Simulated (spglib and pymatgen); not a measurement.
Simulated powder pattern, Cu Kα1, λ = 1.54056 Å (kinematic, ideal powder, no thermal factors, no anomalous dispersion; the 14 strongest lines at most, above 1 %, up to 2θ = 90°):

```json
[
 {"2θ (°)": "18.26", "I/Imax (%)": "1.6"},
 {"2θ (°)": "21.12", "I/Imax (%)": "20"},
 {"2θ (°)": "30.04", "I/Imax (%)": "100"},
 {"2θ (°)": "42.99", "I/Imax (%)": "30"},
 {"2θ (°)": "48.37", "I/Imax (%)": "8.8"},
 {"2θ (°)": "53.34", "I/Imax (%)": "41"},
 {"2θ (°)": "62.43", "I/Imax (%)": "19"},
 {"2θ (°)": "66.69", "I/Imax (%)": "4.2"},
 {"2θ (°)": "70.82", "I/Imax (%)": "18"},
 {"2θ (°)": "78.80", "I/Imax (%)": "6.2"},
 {"2θ (°)": "82.70", "I/Imax (%)": "1.9"},
 {"2θ (°)": "86.56", "I/Imax (%)": "22"}
]
```

Q: To which candidate does the pattern belong?
A) Sr2YReO6, Fm-3m (No. 225), a = b = c = 8.3563 Å, α = β = γ = 90.00°
B) Sr3GdRhO6, R-3c, hexagonal axes (No. 167), a = b = 9.8061 Å, c = 11.4264 Å, α = β = 90.00°, γ = 120.00°
C) Sr2GdReO6, Fm-3m (No. 225), a = b = c = 8.4079 Å, α = β = γ = 90.00°
D) SrGd2Sc2O7, I4/mmm (No. 139), a = b = 4.0456 Å, c = 20.3562 Å, α = β = γ = 90.00°

A: C, Sr2GdReO6, Fm-3m (No. 225), a = b = c = 8.4079 Å, α = β = γ = 90.00°

Other candidates: Sr2YReO6, DFT-relaxed, Materials Project mp-7889; Sr3GdRhO6, DFT-relaxed, Materials Project mp-17355; SrGd2Sc2O7, DFT-relaxed, Materials Project mp-1101990.

Structure: Materials Project mp-13936, relaxed with DFT. By spglib and pymatgen, symprec 0.01 Å.
